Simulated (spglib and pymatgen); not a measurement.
Given:

```xyz
10
Lattice="-2.9001 2.9001 4.2291 2.9001 -2.9001 4.2291 2.9001 2.9001 -4.2291" Properties=species:S:1:pos:R:3 pbc="T T T"
K      0.0000     2.9001     2.1145
K      2.9001     0.0000     2.1145
Li     0.0000     0.0000     4.2291
Pd     0.0000     0.0000     0.0000
F      1.4127     1.4127     0.0000
F      1.4873     1.4873     4.2291
F      1.4873    -1.4873     4.2291
F     -1.4873     1.4873     4.2291
F      0.0000     0.0000     2.2069
F      0.0000     0.0000     6.2513
```

Task: Determine the space group and list the independent atoms.

Result: Tetragonal, point group 4/mmm, Pearson symbol tI20; the primitive cell holds 10 atoms. Sites, in one of the equivalent choices of origin:

Space group I4/mmm (No. 139); a = 5.800 Å, b = 5.800 Å, c = 8.458 Å, α = 90.00°, β = 90.00°, γ = 90.00°

```json
[
 {"atom": "K", "site": "4d", "symmetry": "-4m2", "x": "0.0000", "y": "0.5000", "z": "0.2500"},
 {"atom": "Li", "site": "2b", "symmetry": "4/mmm", "x": "0.0000", "y": "0.0000", "z": "0.5000"},
 {"atom": "Pd", "site": "2a", "symmetry": "4/mmm", "x": "0.0000", "y": "0.0000", "z": "0.0000"},
 {"atom": "F", "site": "8h", "symmetry": "m.2m", "x": "0.2436", "y": "0.2436", "z": "0.0000"},
 {"atom": "F", "site": "4e", "symmetry": "4mm", "x": "0.0000", "y": "0.0000", "z": "0.2609"}
]
```

Structure: Materials Project mp-1205646, relaxed with DFT. Analysis: spglib and pymatgen, 0.01 Å.
